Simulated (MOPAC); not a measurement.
MOPAC input (PM6):

```
PM6 FORCE THERMO(298,298) PRECISE LET CHARGE=1 GEO-OK AUX(PRECISION=9) THREADS=1
FSi

Si    0.00000000 1    0.00000000 1   -0.60260565 1
F     0.00000000 1    0.00000000 1    0.93788377 1
```

Question: Which zero-point energy does it print?

Answer: 0.88 kcal/mol, from the harmonic wavenumbers of PM6.
